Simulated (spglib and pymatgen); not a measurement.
Space group P6₃mc (No. 186); a = 4.5480 Å, b = 4.5480 Å, c = 7.3023 Å, α = 90.00°, β = 90.00°, γ = 120.00°

```csv
atom,site,symmetry,x,y,z
Er,2a,3m.,0.0000,0.0000,0.0026
Cu,2b,3m.,0.6667,0.3333,0.3360
Pb,2b,3m.,0.3333,0.6667,0.2334
```

Task: Generate every atomic position in the conventional cell.

Result: 6 atoms, in fractional coordinates:

```csv
atom,x,y,z
Er,0.0000,0.0000,0.0026
Er,0.0000,0.0000,0.5026
Cu,0.3333,0.6667,0.8360
Cu,0.6667,0.3333,0.3360
Pb,0.3333,0.6667,0.2334
Pb,0.6667,0.3333,0.7334
```

Coordinates from mp-16751 of the Materials Project (computed, not measured). (spglib and pymatgen; tolerance 0.01 Å.)
